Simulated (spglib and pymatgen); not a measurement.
Space group P-3m1 (No. 164); a = 4.129 Å, b = 4.129 Å, c = 7.478 Å, α = 90.00°, β = 90.00°, γ = 120.00°

```tsv
atom	site	symmetry	x	y	z
Cu	2d	3m.	0.3333	0.6667	0.4101
I	2d	3m.	0.6667	0.3333	0.2452
```

**Question.** How many optical modes are there at Γ, of which symmetry, and which show in IR and Raman spectra?

**Answer.** Point group -3m, 4 atoms in the primitive cell, 12 modes. Γ = 2A1g + 2Eg + 2A2u + 2Eu. Acoustic: A2u + Eu. IR active: A2u + Eu. Raman active: 2A1g + 2Eg. Silent: none. (Labels as in phonopy's character tables, standard setting.)

Structure: Materials Project mp-570081, relaxed with DFT. Analysis: spglib and pymatgen, 0.01 Å.
